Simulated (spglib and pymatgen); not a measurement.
Space group Pnma (No. 62); a = 9.3636 Å, b = 3.5205 Å, c = 14.4419 Å, α = β = γ = 90.00°

| atom | site | symmetry | x | y | z |
|---|---|---|---|---|---|
| Ta | 4c | .m. | 0.1600 | 0.2500 | 0.5701 |
| Tl | 4c | .m. | 0.4782 | 0.2500 | 0.3278 |
| S | 4c | .m. | 0.0216 | 0.2500 | 0.4016 |
| S | 4c | .m. | 0.2475 | 0.7500 | 0.2132 |
| S | 4c | .m. | 0.1933 | 0.2500 | 0.0003 |

The cell is strained by +3 % along [111]; perpendicular directions and fractional coordinates are kept.

Problem. Give the symmetry of the changed crystal and its independent sites.

Solution. Triclinic, point group -1 (order 2, from 8), Pearson symbol aP20. Geometry alone; nothing is said of energy. Sites in one of the equivalent settings:

Space group P-1 (No. 2); a = 3.525 Å, b = 9.444 Å, c = 14.736 Å, α = 88.51°, β = 89.44°, γ = 89.63°

```json
[
 {"atom": "Ta", "site": "2i", "symmetry": "1", "x": "0.7500", "y": "0.3400", "z": "0.0701"},
 {"atom": "Ta", "site": "2i", "symmetry": "1", "x": "0.2500", "y": "0.1600", "z": "0.5701"},
 {"atom": "Tl", "site": "2i", "symmetry": "1", "x": "0.2500", "y": "0.4782", "z": "0.3278"},
 {"atom": "Tl", "site": "2i", "symmetry": "1", "x": "0.2500", "y": "0.9782", "z": "0.1722"},
 {"atom": "S", "site": "2i", "symmetry": "1", "x": "0.2500", "y": "0.5217", "z": "0.0984"},
 {"atom": "S", "site": "2i", "symmetry": "1", "x": "0.2500", "y": "0.0216", "z": "0.4016"},
 {"atom": "S", "site": "2i", "symmetry": "1", "x": "0.7500", "y": "0.2475", "z": "0.2132"},
 {"atom": "S", "site": "2i", "symmetry": "1", "x": "0.2500", "y": "0.2525", "z": "0.7132"},
 {"atom": "S", "site": "2i", "symmetry": "1", "x": "0.2500", "y": "0.6933", "z": "0.4997"},
 {"atom": "S", "site": "2i", "symmetry": "1", "x": "0.2500", "y": "0.1933", "z": "0.0003"}
]
```

Structure: Materials Project mp-10795, relaxed with DFT. By spglib and pymatgen, symprec 0.01 Å.
